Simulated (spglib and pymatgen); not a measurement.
## Ti4Al2CN: one structure

Space group P-3m1 (No. 164); a = b = 3.0374 Å, c = 13.6437 Å, α = β = 90.00°, γ = 120.00°

| atom | site | symmetry | x | y | z |
|---|---|---|---|---|---|
| Ti | 2d | 3m. | 0.6667 | 0.3333 | 0.4162 |
| Ti | 2d | 3m. | 0.6667 | 0.3333 | 0.0844 |
| Al | 2d | 3m. | 0.3333 | 0.6667 | 0.2510 |
| C | 1a | -3m. | 0.0000 | 0.0000 | 0.0000 |
| N | 1b | -3m. | 0.0000 | 0.0000 | 0.5000 |

Compute the powder pattern for Cu Kα radiation (λ = 1.54184 Å).

Simulated powder pattern, Cu Kα, λ = 1.54184 Å (kinematic, ideal powder, no thermal factors, no anomalous dispersion; the 30 strongest lines at most, above 1 %, up to 2θ = 90°):

| 2θ (°) | I/Imax (%) | hkl |
|---|---|---|
| 12.98 | 29 | (0002) |
| 34.08 | 17 | (1 0 -1 0) |
| 34.73 | 4.3 | (0 1 -1 1)+(1 0 -1 1) |
| 39.58 | 100 | (0 1 -1 3)+(1 0 -1 3) |
| 39.63 | 18 | (0006) |
| 43.44 | 3.2 | (0 1 -1 4)+(1 0 -1 4) |
| 48.04 | 1.1 | (0 1 -1 5)+(1 0 -1 5) |
| 53.25 | 18 | (1 0 -1 6)+(0 1 -1 6) |
| 61.01 | 19 | (1 1 -2 0) |
| 62.67 | 1.5 | (1 1 -2 2) |
| 71.77 | 1.8 | (2 0 -2 0) |
| 71.88 | 15 | (1 0 -1 9)+(0 1 -1 9) |
| 75.20 | 13 | (2 0 -2 3)+(0 2 -2 3) |
| 75.24 | 14 | (1 1 -2 6) |
| 85.24 | 4.0 | (0 2 -2 6)+(2 0 -2 6) |
| 85.38 | 2.3 | (0 0 0 12) |

The structure is the DFT-relaxed one (GGA, GGA+U or r2SCAN) of Materials Project entry mp-1217141. Analysis: spglib and pymatgen, 0.01 Å.
